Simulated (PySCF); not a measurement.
Lowest empty level (eV) of eight silicon and germanium compounds: PBE beside ωB97X, computed with PySCF for isolated molecules in the bases named; differences from unrounded values. The eight are the first of their class met in an unordered collection, after screening for sound electronic states; none was chosen by its value. Each molecule has one DFT geometry for both levels.

| molecule | basis | ωB97X | PBE | difference |
|---|---|---|---|---|
| C3H8GeSi, SMILES C#C[CH2][GeH2][SiH3] | def2-TZVP | 2.07 | -0.71 | -2.78 |
| C2H10GeSi, SMILES C[SiH](C)[GeH3] | def2-TZVP | 2.45 | -0.24 | -2.70 |
| CH7ClFNSi2, SMILES C[Si@](F)(Cl)N[SiH3] | def2-TZVP | 2.02 | -0.81 | -2.83 |
| Ge(F)3(OH) (F₃GeHO), SMILES [OH][Ge]([F])([F])[F] | def2-TZVP | 0.89 | -2.42 | -3.31 |
| C3H7FOSi, SMILES C(=O)[C@H](F)[SiH2]C | def2-TZVP | 1.12 | … | … |
| CH8O3Si2, SMILES CO[Si@H]([SiH2]O)O | def2-TZVP | 1.63 | -1.26 | -2.89 |
| dichloro(silyl)silane (Cl2H4Si2), SMILES Cl[SiH](Cl)[SiH3] | def2-TZVP | 1.47 | … | … |
| C₂H₆F₂Si, SMILES C[SiH2]C(F)F | def2-TZVP | 2.44 | … | … |

### Question
Complete the blanks. (Estimate from the structure and the level; the computed values follow.)

### Answer

- C3H7FOSi, SMILES C(=O)[C@H](F)[SiH2]C, PBE: -2.30
- C3H7FOSi, SMILES C(=O)[C@H](F)[SiH2]C, difference: -3.42
- C₂H₆F₂Si, SMILES C[SiH2]C(F)F, PBE: -0.33
- C₂H₆F₂Si, SMILES C[SiH2]C(F)F, difference: -2.77
- dichloro(silyl)silane (Cl2H4Si2), SMILES Cl[SiH](Cl)[SiH3], PBE: -1.48
- dichloro(silyl)silane (Cl2H4Si2), SMILES Cl[SiH](Cl)[SiH3], difference: -2.95

PBE lies below ωB97X in 8 and above it in 0 of the eight; the mean signed difference is -2.96 and the largest -3.42 eV.
